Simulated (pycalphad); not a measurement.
An equivalent pycalphad script:

```python
from pycalphad import Database, equilibrium, calculate, variables as v
import numpy as np
db = Database('COST507.tdb')
comps = ['AL', 'TI', 'VA']
phases = ['AL11TI5', 'AL2TI', 'AL3M_D022', 'ALM_D019', 'ALTI', 'BCC_A2', 'FCC_A1', 'HCP_A3', 'LIQUID']
eq = equilibrium(db, comps, phases, {v.X('TI'): 0.234, v.T: np.arange(2600, 499, -100), v.P: 101325, v.N: 1}, output=['HM', 'SM'])
```

CALPHAD calculation (pycalphad, COST 507 light-alloy database (1999)), 1 atm. The database dates from 1999; later assessments differ in places, in temperatures and in the compounds included. Phase fractions are per mole of atoms. Diffusion is slow at the low end, where real alloys seldom reach equilibrium.

Results at three of the temperatures:

```
T = 1900.00 K, P = 101325 Pa, N = 1 mol of atoms
G = -132390 J/mol, H = 42309 J/mol, S = 91.95 J/(mol K)  (SER reference)
chemical potentials (J/mol): Al -123301, Ti -162141
phase             fraction      x(Al)      x(Ti)
LIQUID              1.0000     0.7660     0.2340
```

```
T = 1100.00 K, P = 101325 Pa, N = 1 mol of atoms
G = -73473 J/mol, H = -9454 J/mol, S = 58.20 J/(mol K)  (SER reference)
chemical potentials (J/mol): Al -50227, Ti -149569
phase             fraction      x(Al)      x(Ti)
AL3M_D022           0.9350     0.7500     0.2500
LIQUID              0.0650     0.9960     0.0040
```

```
T = 600.00 K, P = 101325 Pa, N = 1 mol of atoms
G = -48993 J/mol, H = -25814 J/mol, S = 38.63 J/(mol K)  (SER reference)
chemical potentials (J/mol): Al -19993, Ti -143927
phase             fraction      x(Al)      x(Ti)
AL3M_D022           0.9359     0.7500     0.2500
FCC_A1              0.0641     0.9995   0.000516
```

Changes of the phase set, refined by bisection:

```
T (K)         phases above        phases below
------  ------------------  ------------------
1640.4              liquid  AL3M_D022 + liquid
938.0   AL3M_D022 + liquid     AL3M_D022 + fcc
```

Database names, with the compositions (at.%) that they take in these runs: AL3M_D022: Al 74 Ti 25. FCC_A1 is fcc.
